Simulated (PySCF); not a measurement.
PySCF job for Mg(Br)(SH) (BrHMgS), SMILES [SH][Mg][Br], B3LYP-D3(BJ)/def2-TZVP. Geometry optimised at B3LYP-D3(BJ)/def2-TZVP. One conformer was computed; it need not be the lowest.

```python
import numpy as np
from pyscf import gto, scf, dft, df
from pyscf.hessian import thermo

mol = gto.M(
    atom='''
    Mg    0.01541624    0.66893025    0.00000000
    Br   -0.00339519   -1.66634191   -0.00000000
    S     0.07508818    2.95265180   -0.00000000
    H    -1.26757400    3.05237501   -0.00000000
    ''',
    basis='def2-TZVP',
    charge=0,
    spin=0,
    max_memory=1600,
    verbose=3,
)
mf = dft.RKS(mol, xc='b3lyp').density_fit(auxbasis='def2-universal-jkfit')
mf.disp = 'd3bj'
mf.grids.level = 3
mf.conv_tol = 1e-11
mf.max_cycle = 100
mf.kernel()

# [left out here: the lines that compute and print the analytic Hessian (its translational invariance restored by hand, since the grid's response is missing), thermochemistry and intensities]
```

It prints:

```
converged SCF energy = -3173.23706729966

WARN: DFTD3 does not support analytical Hessian, using finite difference


WARN: Mole.unit (angstrom) is changed to Bohr

Mode                                 0                   1                   2
Irrep
Freq [cm^-1]                       90.0408             98.6761            243.0392
Reduced mass [au]                  13.3220             23.5856             21.1754
Force const [Dyne/A]                0.0636              0.1353              0.7369
Char temp [K]                     129.5486            141.9729            349.6793
Normal mode                   x     y     z       x     y     z       x     y     z
       0  Mg                -0.18  0.00 -0.00    0.00 -0.00 -0.18    0.00  0.04  0.00
       1  Br                 0.03 -0.00  0.00   -0.00  0.00  0.03   -0.00 -0.07 -0.00
       2   S                 0.06 -0.01  0.00   -0.00  0.00  0.07    0.00  0.13 -0.00
       3   H                 0.08  0.18  0.00   -0.00 -0.00  0.07    0.00  0.15 -0.00
Mode                                 3                   4                   5
Irrep
Freq [cm^-1]                      527.2160            557.0856           2655.7441
Reduced mass [au]                   2.3978              1.8312              1.0381
Force const [Dyne/A]                0.3927              0.3348              4.3137
Char temp [K]                     758.5464            801.5221           3821.0244
Normal mode                   x     y     z       x     y     z       x     y     z
       0  Mg                -0.02  0.14  0.00   -0.03 -0.11 -0.00    0.00 -0.00 -0.00
       1  Br                 0.00 -0.02 -0.00    0.00  0.01  0.00   -0.00  0.00  0.00
       2   S                 0.01 -0.04 -0.00    0.02  0.07  0.00    0.03 -0.00  0.00
       3   H                -0.04 -0.63 -0.00   -0.05 -0.73  0.00   -0.98  0.09  0.00
temperature 298.1500 [K]
pressure 101325.00 [Pa]
Rotational constants [GHz] 286.53581 0.97375 0.97046
Symmetry number 1
Zero-point energy (ZPE) 0.00950 [Eh]   24952.916 [J/mol]
                           tot       elec      trans        rot        vib
Entropy [J/mol/K]       315.029      0.000    170.131    102.876     42.021
Cv [J/mol/K]             58.396      0.000     12.472     12.472     33.453
Cp [J/mol/K]             66.711      0.000     20.786     12.472     33.453
Internal energy [J/mol]                      3718.434   3718.434  31194.530
Internal energy [Eh]   -3173.22235  -3173.23707
Enthalpy [J/mol]                             6197.391   3718.434  31194.530
Enthalpy [Eh]          -3173.22141
Gibbs free energy [J/mol]                  -44527.313 -26954.160  18666.039
Gibbs free energy [Eh] -3173.25718
mode   freq/cm-1   IR/(km/mol)
   1       90.04        34.655
   2       98.68        32.983
   3      243.04         1.719
   4      527.22        56.710
   5      557.09        63.464
   6     2655.74         1.797
max |gradient| / (hartree/bohr): 4.895284005502923e-05
APT charges: [ 1.0627 -0.5866 -0.5089  0.0328]
```

The calculation finished and met its thresholds.

Cost: very roughly 40 core-seconds.
